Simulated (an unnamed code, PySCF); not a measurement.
Stretching the O3–H4 bond in BH3OSe (SMILES OB[SeH]) (multiplicity 1 held, fragments rigid). Energies count from the point at 0.963 Å.
Geometry at that point (charge 0, multiplicity 1):
```xyz
6

B     -0.63773     0.64429    -0.86272
H     -1.32556     0.17458    -1.71068
O     -0.51682     1.98782    -0.80303
H      0.04947     2.32618    -0.10148
Se     0.22537    -0.64587     0.33452
H      0.93665     0.33492     1.17630
```

Active spaces are followed from a long bond inwards. Curves can end on different states.

Cores are frozen in the correlated methods. Filled d and f shells under p-block atoms count as core. Rows in 3-21G carry no dispersion term and start afresh at each structure; the Pople sets are all-electron and without relativity.

The values were computed with the unnamed code (Gaussian orbitals); PySCF for 3-21G rows. Values without a source in brackets are computed.

Problem. Give the energy at R = 3.082 Å at the level FIC-MRCISD on CASSCF(4,3)/cc-pVTZ.

Solution. 111.3 kcal/mol

Problem. Estimate the energy at R = 3.082 Å that FIC-MRCISD+Q on CASSCF(4,3)/cc-pVTZ returns for this input.

Solution. 112.1 kcal/mol

Problem. Estimate the energy at R = 3.082 Å that R-HF/3-21G returns for this input.

Solution. 201.9 kcal/mol

Doubts at one or more of the structures used: a restricted determinant that unrestricted orbitals would lower (R-HF/3-21G); active orbitals that take no part (FIC-MRCISD on CASSCF(4,3)/cc-pVTZ, FIC-MRCISD+Q on CASSCF(4,3)/cc-pVTZ).

The unnamed code is a first-principles code.
